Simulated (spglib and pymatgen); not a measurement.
An unreduced description of a crystal follows.

```xyz
10
Lattice="-6.0490 6.0490 0.0000 0.0000 -6.0490 6.0490 0.0000 6.0490 6.0490" Properties=species:S:1:pos:R:3 pbc="T T T"
Bi    -1.7447     4.3022     6.5710
Br    -4.6216     4.3022     6.5710
Br    -1.7447     7.1792     6.5710
Br    -4.9168    10.3513     6.5710
Br    -1.7447     1.4253     6.5710
Br    -1.7447     4.3022     9.4479
Br    -1.7447     4.3022     3.6941
Cs    -4.7692     7.3268     3.5465
Cs    -4.7692     1.2777     3.5465
Tl    -1.7447    -1.7468     6.5710
```

### Question
Determine the space group and list the independent atoms.

### Answer
Cubic, point group m-3m, Pearson symbol cF40; the primitive cell holds 10 atoms. Sites, in one of the equivalent choices of origin:

Space group Fm-3m (No. 225); a = b = c = 12.0981 Å, α = β = γ = 90.00°

```csv
atom,site,symmetry,x,y,z
Cs,8c,-43m,0.2500,0.2500,0.2500
Tl,4b,m-3m,0.5000,0.5000,0.5000
Bi,4a,m-3m,0.0000,0.0000,0.0000
Br,24e,4m.m,0.0000,0.0000,0.2378
```

Coordinates from mp-1112498 of the Materials Project (computed, not measured). Analysis: spglib and pymatgen, 0.01 Å.
